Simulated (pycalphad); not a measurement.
All values are pycalphad results on the COST 507 light-alloy database (1999) (1 atm), not direct measurements. The data set is of 1999 and partly superseded. Phase fractions are per mole of atoms.

Give the equilibrium state of Zn-13.25Al (at.%) at 377 °C.

hcp (Zn), fraction 0.658, with 3.0 Al at.%; fcc, fraction 0.342, with 32.9 Al at.%.
